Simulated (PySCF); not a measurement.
Gas-phase reaction: 2 SnH2F2 + F2 = 2 SnHF3 + H2

Method: PySCF energies (xtb for GFN2) plus ideal-gas RRHO corrections (1 bar). † marks an energy on the PBE0/def2-TZVP geometry and frequencies; other levels use their own. CCSD(T) freezes the core. All species are closed-shell singlets. Sn: scalar-relativistic def2 core potential, no spin-orbit coupling. SnH2F2, SnHF3: computed as isolated molecules; such fragments, hydroxides, amides, oligomers or adducts are transient or little studied in the gas. CCSD(T) isn't extrapolated to the basis-set limit.

LDA/def2-TZVP† gives ΔH°(298 K) = -587 kJ.

Q: What do PBE0/def2-TZVP, GFN2-xTB, CCSD(T)/def2-TZVPP† give?

A: PBE0/def2-TZVP: -599 kJ; GFN2-xTB: -410 kJ; CCSD(T)/def2-TZVPP†: -607 kJ. For scale, ΔH°(298 K) is -587 kJ at this level, -609 kJ at ωB97M-V/def2-TZVP†, and runs from -653 to -410 kJ over the 18 levels computed.
